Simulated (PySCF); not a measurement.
H4Si2, charge -1, multiplicity 2. Atoms are numbered in the order given.

```xyz
6

Si    -1.1595     0.1462     0.0000
Si     1.1595    -0.1462     0.0000
H     -1.6722    -0.7097    -1.1648
H     -1.6722    -0.7097     1.1648
H      1.6722     0.7097     1.1648
H      1.6722     0.7097    -1.1648
```
Charge -1, spin multiplicity 2.

Geometry optimised at PBE-D3(BJ)/def2-TZVPD. The spin state was assumed, not searched.

These are ωB97X/def2-TZVPD (PySCF) values and carry that method's errors.

Mulliken values depend strongly on the basis, most of all with diffuse functions as here. ESP charges are fitted to the potential on shells at 1.4 to 2.0 van der Waals radii. Atomic charges (e):

| atom | Mulliken | meta-Löwdin | ESP fit | Mulliken spin |
|---|---|---|---|---|
| Si1 | -0.32 | -0.23 | (withheld) | 0.46 |
| Si2 | -0.32 | -0.23 | (withheld) | 0.46 |
| H3 | -0.09 | -0.13 | (withheld) | 0.02 |
| H4 | -0.09 | -0.13 | (withheld) | 0.02 |
| H5 | -0.09 | -0.13 | (withheld) | 0.02 |
| H6 | -0.09 | -0.13 | (withheld) | 0.02 |

Question: Complete the blanks. (An estimate is asked for; the answer gives what the named calculation found.)

Answer: 
- Si1, ESP fit: -0.47
- Si2, ESP fit: -0.47
- H3, ESP fit: -0.01
- H4, ESP fit: -0.01
- H5, ESP fit: -0.01
- H6, ESP fit: -0.01
